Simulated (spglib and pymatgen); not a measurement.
PrNiB₄: tetragonal, a = 7.6982 Å, b = 7.6982 Å, c = 8.6619 Å, α = 90.00°, β = 90.00°, γ = 90.00°.

Task: Give the spacings of the planes (-1 2 1) and (3 -1 -2) and the angle between them.

Result: d(-1 2 1) = 3.199 Å, d(3 -1 -2) = 2.122 Å, angle between normals 138.9°; both lie in the zone [-3 1 -5].

Task: Compute d for (2 -1 0) and (210) and their interplanar angle.

Result: d(2 -1 0) = 3.443 Å, d(210) = 3.443 Å, angle between normals 53.1°; both lie in the zone [001].

Task: Compute d for (032) and (-1 0 1) and their interplanar angle.

Result: d(032) = 2.208 Å, d(-1 0 1) = 5.754 Å, angle between normals 70.2°; both lie in the zone [3 -2 3].

Coordinates from mp-861608 of the Materials Project (computed, not measured). By spglib and pymatgen, symprec 0.01 Å.
